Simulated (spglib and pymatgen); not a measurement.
```
CELL_PARAMETERS angstrom
      5.67645     0.00000     0.00000
      0.00000     7.79673     0.00000
      0.00000     0.00000     5.43633
ATOMIC_POSITIONS crystal
  Fe 0.50000 0.00000 0.00000
  Fe 0.00000 0.00000 0.50000
  Fe 0.00000 0.50000 0.50000
  Fe 0.50000 0.50000 0.00000
  Bi 0.94720 0.75000 0.98962
  Bi 0.05280 0.25000 0.01038
  Bi 0.55280 0.25000 0.48962
  Bi 0.44720 0.75000 0.51038
  O  0.47068 0.25000 0.89936
  O  0.52932 0.75000 0.10064
  O  0.02932 0.75000 0.39936
  O  0.97068 0.25000 0.60064
  O  0.19730 0.54840 0.80734
  O  0.80270 0.45160 0.19266
  O  0.30270 0.45160 0.30734
  O  0.69730 0.54840 0.69266
  O  0.69730 0.95160 0.69266
  O  0.30270 0.04840 0.30734
  O  0.80270 0.04840 0.19266
  O  0.19730 0.95160 0.80734
```

### Question
Compute the reciprocal basis b1, b2, b3 (a_i·b_j = 2π δ_ij).

### Answer
rows in 1/Å:
```
1.1069  0.0000  0.0000
0.0000  0.8059  0.0000
0.0000  0.0000  1.1558
```

Zone volume 1.031 Å⁻³.

### Question
How many irreducible k-points remain of a Γ-centred 4×3×4 mesh, with time reversal?

### Answer
18 of 48.

Structure: Materials Project mp-645159, relaxed with DFT. Worked out with spglib and pymatgen to 0.01 Å.
